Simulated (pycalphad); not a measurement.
Source of the numbers: pycalphad with the COST 507 light-alloy database (1999); pressure 1 atm. The database dates from 1999; later assessments differ in places, in temperatures and in the compounds included. Phase fractions are per mole of atoms.

**Question.** Give the equilibrium state of Al-60.19Zr (wt.%) at 1552 °C.

**Answer.** 
```
T = 1825.00 K, P = 101325 Pa, N = 1 mol of atoms
G = -138365 J/mol, H = 3671 J/mol, S = 77.83 J/(mol K)  (SER reference)
chemical potentials (J/mol): Al -120743, Zr -177770
phase             fraction      x(Al)      x(Zr)
AL2ZR               0.7080     0.6667     0.3333
AL3ZR               0.2920     0.7500     0.2500
```

**Question.** Give the equilibrium state of Al-60.19Zr (wt.%) at 1627 °C.

**Answer.** 
```
T = 1900.00 K, P = 101325 Pa, N = 1 mol of atoms
G = -144356 J/mol, H = 27780 J/mol, S = 90.60 J/(mol K)  (SER reference)
chemical potentials (J/mol): Al -128045, Zr -180832
phase             fraction      x(Al)      x(Zr)
LIQUID              0.7194     0.7005     0.2995
AL2ZR               0.2806     0.6667     0.3333
```

Database names, with the compositions (at.%) that they take in these runs: AL2ZR: Al 67 Zr 33; AL3ZR: Al 75 Zr 25.
